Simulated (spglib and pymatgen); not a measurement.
**Ce$_{5}$Sn$_{4}$: a form to analyse**

Space group Pnma (No. 62); a = 8.347 Å, b = 15.964 Å, c = 8.459 Å, α = 90.00°, β = 90.00°, γ = 90.00°

```tsv
atom	site	symmetry	x	y	z
Ce	8d	1	0.1235	0.1223	0.3371
Ce	8d	1	0.0151	0.5946	0.2001
Ce	4c	.m.	0.3066	0.2500	0.0116
Sn	8d	1	0.2820	0.0413	0.0322
Sn	4c	.m.	0.4316	0.2500	0.4050
Sn	4c	.m.	0.1770	0.2500	0.6486
```

Question: Compute the powder pattern for neutron radiation (λ = 1.5401 Å).

Answer: Simulated powder pattern, neutron, λ = 1.5401 Å (kinematic, ideal powder, no thermal factors, coherent scattering alone; the 30 strongest lines at most, above 1 %, up to 2θ = 90°):

```tsv
2θ (°)	d (Å)	I/Imax (%)	hkl
22.40	3.964	20	(131)
28.98	3.078	100	(132)
29.14	3.061	69	(231)
30.05	2.971	51	(202)
30.57	2.921	25	(212)
30.77	2.903	59	(042)
30.97	2.884	34	(240)
31.78	2.812	41	(151)
32.11	2.784	29	(222)
32.62	2.742	32	(142)
32.77	2.730	66	(241)
33.65	2.661	40	(060)
33.88	2.643	56	(301)
33.99	2.635	70	(113)
34.35	2.608	32	(311)
35.36	2.536	20	(250)
38.69	2.325	21	(302)
42.41	2.129	35	(171)
44.15	2.049	34	(153)
44.45	2.036	27	(351)
47.99	1.893	24	(431)
54.46	1.683	20	(353)
56.31	1.632	22	(273)
60.67	1.525	20	(174)
61.09	1.515	36	(541)
62.01	1.495	24	(055)
62.07	1.494	21	(0 10 2)
62.81	1.478	34	(193)
69.75	1.347	27	(454)
84.69	1.143	26	(5 10 1)
```

The structure is the DFT-relaxed one (GGA, GGA+U or r2SCAN) of Materials Project entry mp-21693. (spglib and pymatgen; tolerance 0.01 Å.)
